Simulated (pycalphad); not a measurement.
Solubility of Al in HCP_A3 Zr

All values are pycalphad results on the COST 507 light-alloy database (1999) (1 atm), not direct measurements. The database dates from 1999; later assessments differ in places, in temperatures and in the compounds included. Kinetics are ignored, which matters at the lower temperatures.

Each column gives the Al content (at.%) of the matrix in two-phase equilibrium with that one phase alone, all others suspended, so the columns of phases that are not stable there are metastable solubilities; "dissolved" means that the alloy named is a single phase.

| T (°C) | against ALZR3 | against ALZR2 | against AL3ZR5 | stable phases of Zr-15Al (at.%) |
|---|---|---|---|---|
| 227 | 0.82 | 3.0 | 5.2 | ALZR3 + HCP_A3 |
| 317 | 1.5 | 4.1 | 6.4 | ALZR3 + HCP_A3 |
| 407 | 2.5 | 5.3 | 7.6 | ALZR3 + HCP_A3 |
| 487 | 3.5 | 6.4 | 8.6 | ALZR3 + HCP_A3 |
| 577 | 4.8 | 7.6 | 9.7 | ALZR3 + HCP_A3 |
| 667 | 6.3 | 8.8 | 11 | ALZR3 + HCP_A3 |
| 757 | 8.0 | 10 | 12 | ALZR3 + HCP_A3 |
| 847 | 9.9 | 11 | 13 | ALZR3 + HCP_A3 |
| 937 | 12 | 13 | 14 | ALZR3 + HCP_A3 |

### Question
Fit ln x(Al) against 1/T for the solubility against ALZR3 (mole fractions, points under 5 at.%).

### Answer
The slope gives Q ≈ 18 kJ per mole of dissolved Al, with a prefactor of about 0.58; the line misses the points by up to 1.9 %.

Database names, with the compositions (at.%) that they take in these runs: ALZR3: Zr 75 Al 25; ALZR2: Zr 67 Al 33; AL3ZR5: Zr 62 Al 37. HCP_A3 is hcp.
